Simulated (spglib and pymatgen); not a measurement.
Simulated powder pattern, Co Kα, λ = 1.79026 Å (kinematic, ideal powder, no thermal factors, no anomalous dispersion; the 14 strongest lines at most, above 1 %, up to 2θ = 90°):

```tsv
2θ (°)	I/Imax (%)
34.31	25
34.86	100
39.30	25
43.24	29
45.05	26
49.08	11
49.40	12
53.96	11
57.82	11
59.85	16
64.22	18
69.81	9.2
73.89	12
76.49	11
```

### Question
Which structure gives this pattern?
A. BaSn3Au, I4mm (No. 107), a = b = 5.0704 Å, c = 11.2106 Å, α = β = γ = 90.00°
B. HfCuSn, P6₃mc (No. 186), a = b = 4.4475 Å, c = 6.4124 Å, α = β = 90.00°, γ = 120.00°
C. BaSn3Pd, I4mm (No. 107), a = b = 4.9367 Å, c = 11.2702 Å, α = β = γ = 90.00°
D. BaCuSn2, Cmcm (No. 63), a = 4.8584 Å, b = 19.4306 Å, c = 4.6736 Å, α = β = γ = 90.00°

### Answer
D, BaCuSn2, Cmcm (No. 63), a = 4.8584 Å, b = 19.4306 Å, c = 4.6736 Å, α = β = γ = 90.00°

Other candidates: BaSn3Pd, DFT-relaxed, Materials Project mp-11269; HfCuSn, DFT-relaxed, Materials Project mp-1018713; BaSn3Au, DFT-relaxed, Materials Project mp-1068048.

The structure is the DFT-relaxed one (GGA, GGA+U or r2SCAN) of Materials Project entry mp-5792. Worked out with spglib and pymatgen to 0.01 Å.
